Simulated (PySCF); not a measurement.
Computed IR spectrum (relative IR intensity) of a molecule C2H4F2OSi. Coordinates come from a PBE-D3(BJ)/def2-SVP optimisation. One conformer was computed; it need not be the lowest. Calculation: PBE-D3(BJ)/def2-SVP (PySCF 2.14.0). Frequencies are harmonic and unscaled.

Lines under 2 % of the strongest are left out, and lines within 2 cm⁻¹ are merged.

```tsv
ν (cm⁻¹)	relative intensity
321	14
411	6.0
454	7.6
514	15
671	8.7
704	5.6
850	88
898	23
906	15
1071	100
1092	11
1119	26
1278	21
1315	11
1753	65
2177	15
2193	39
2200	43
2999	21
```

Q: Which molecule gave these data?
A. FC(F)=CO[SiH3]
B. O=C[SiH2]C(F)F
C. O=C([SiH3])C(F)F
D. O=C[C@H](F)[SiH2]F

A: C, O=C([SiH3])C(F)F
